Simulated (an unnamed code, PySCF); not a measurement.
Noncovalent pair: AsH3 (SMILES [AsH3]) (first 4 atoms) with CH3NO (SMILES NC=O); geometry from B3LYP-D3(BJ)/def2-TZVP.
(charge 0, multiplicity 1):
```xyz
10

As    -0.024    -0.117     0.025
H     -0.032     1.401     0.024
H     -0.137    -0.207    -1.496
H      1.491    -0.201     0.006
N     -0.624    -0.735     3.558
C      0.340     0.179     3.805
O      0.961     0.782     2.954
H     -0.866    -0.951     2.601
H     -1.103    -1.199     4.309
H      0.518     0.333     4.884
```

Counterpoise-corrected where a basis set is named; no monomer relaxation.

Programs: unnamed code; PySCF for the dispersion terms. Values without a source in brackets are computed.

Q: Estimate the interaction energy that r2SCAN-D4/def2-TZVPPD returns for this input.

A: -3.5 kcal/mol

Q: Estimate the interaction energy that HF/aug-cc-pVDZ returns for this input.

A: -0.9 kcal/mol

Q: What interaction energy does B3LYP/def2-TZVPPD give?

A: -1.5 kcal/mol
